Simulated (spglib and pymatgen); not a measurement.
Space group I-4 (No. 82); a = b = 6.426 Å, c = 12.919 Å, α = β = γ = 90.00°

| atom | site | symmetry | x | y | z |
|---|---|---|---|---|---|
| Ag | 2d | -4.. | 0.5000 | 0.0000 | 0.2500 |
| Ag | 2b | -4.. | 0.0000 | 0.0000 | 0.5000 |
| Hg | 2a | -4.. | 0.0000 | 0.0000 | 0.0000 |
| I | 8g | 1 | 0.2362 | 0.2646 | 0.1323 |

List the strongest reflections for Cu Kα radiation (λ = 1.54184 Å).

Simulated powder pattern, Cu Kα, λ = 1.54184 Å (kinematic, ideal powder, no thermal factors, no anomalous dispersion; the 30 strongest lines at most, above 1 %, up to 2θ = 90°):

| 2θ (°) | I/Imax (%) | hkl |
|---|---|---|
| 13.71 | 4.6 | (002) |
| 15.40 | 8.5 | (101) |
| 19.54 | 7.0 | (110) |
| 23.94 | 100 | (112) |
| 24.89 | 5.7 | (103) |
| 31.09 | 7.2 | (202) |
| 31.90 | 7.3 | (121)+(211) |
| 34.06 | 4.7 | (114) |
| 37.52 | 2.2 | (105) |
| 37.63 | 2.9 | (213)+(123) |
| 39.56 | 52 | (204) |
| 39.67 | 26 | (220) |
| 42.79 | 2.6 | (301) |
| 46.68 | 16 | (116) |
| 46.87 | 31 | (132)+(312) |
| 53.26 | 2.3 | (134)+(314) |
| 55.83 | 2.2 | (323)+(233) |
| 57.03 | 4.2 | (008) |
| 57.36 | 8.3 | (400) |
| 59.11 | 2.2 | (226) |
| 62.89 | 12 | (316)+(136) |
| 63.04 | 6.2 | (332) |
| 71.70 | 8.2 | (228) |
| 71.92 | 16 | (424)+(244) |
| 76.69 | 3.4 | (1 1 10) |
| 76.97 | 3.3 | (336) |
| 77.11 | 6.7 | (512)+(152) |
| 85.20 | 5.1 | (408) |
| 85.48 | 2.5 | (440) |
| 90.00 | 4.5 | (1 3 10)+(3 1 10) |

The structure is the DFT-relaxed one (GGA, GGA+U or r2SCAN) of Materials Project entry mp-23485. Analysis: spglib and pymatgen, 0.01 Å.
